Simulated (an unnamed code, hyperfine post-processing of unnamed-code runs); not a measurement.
# A contact shift by hand: 31P in Li3CrBPO7

A spin-polarised calculation (DFT, r2SCAN, plane-wave PAW, default files (PAW set soft_2), collinear spin, scalar-relativistic; the unnamed code) with all Cr moments parallel (S = 1.5 each) puts a spin density ρ↑ − ρ↓ of 0.3437 e/Å³, counted along the moments, at one P nucleus (4 Cr through links of 131 to 136° (3) and 147° (1)). Take g = 2, spin-only moments and Θ = 0 K (a pure Curie law); γ/2π of 31P is 17.2515 MHz/T.

**Task.** Find the contact field, the hyperfine constant and the contact shift at 330 K and 250 K, supposing that the crystal is a paramagnet with these local moments at both.

1. A spin density ρ_s carries a moment density μB ρ_s, and the contact field is B_c = (2μ₀/3) μB ρ_s. For 1 e/Å³ that is 7.769 T, so B_c = 2.67 T.

2. With H = A S·I summed over the ions, A = γB_c/(2πS) = 17.2515 × 2.67 / 1.5 = 30.7 MHz.

3. In a field B0 the paramagnet reaches only a fraction of saturation, M/M_sat = g μB (S + 1) B0 / [3 k_B (T − Θ)]. At 330 K this is 3.3925e-03 per tesla, or 2.39 % at 7.05 T.

4. The shift is that fraction of B_c over B0, so B0 drops out: δ = 2.67 × 3.3925e-03 × 10⁶ = 9060 ppm at 330 K.

5. At 250 K it scales by (330 − Θ)/(250 − Θ) = 1.320, to 12000 ppm.

6. The sign says that the spin at the nucleus is parallel to the Cr moments, as where half-filled orbitals delocalise onto the site. Over this level and the 2 others of the session's ladder with the same moment and an open gap (any hybrids aside), the field runs from 2.11 to 2.67 T. Orbital and pseudocontact parts are not included.

Wall times in the study that this comes from, which may hold more runs than are used here (unnamed code, Li3CrBPO7, 26 atoms), all on 8 threads of Arm Neoverse V1, shared host:

| run | level | k-mesh | cutoff | runs | wall time |
| --- | --- | --- | --- | --- | --- |
| relaxation of atoms and fields at the nuclei | r2SCAN, spin-polarised | 4×3×3 | 500 eV | 1 | 81 s |
| SCF and fields at the nuclei | r2SCAN, spin-polarised | 5×4×3 | 500 eV | 2 | 47 to 60 s each |
| SCF and fields at the nuclei | LDA+U, spin-polarised | 5×4×3 | 420 eV | 1 | 24 s |
| SCF and fields at the nuclei | PBEsol+U, spin-polarised | 5×4×3 | 420 eV | 1 | 20 s |

[Hosts, paths, dates, database ids (printed as entryN), source tags and the programs' standing remarks are cut or masked in the printed files.]
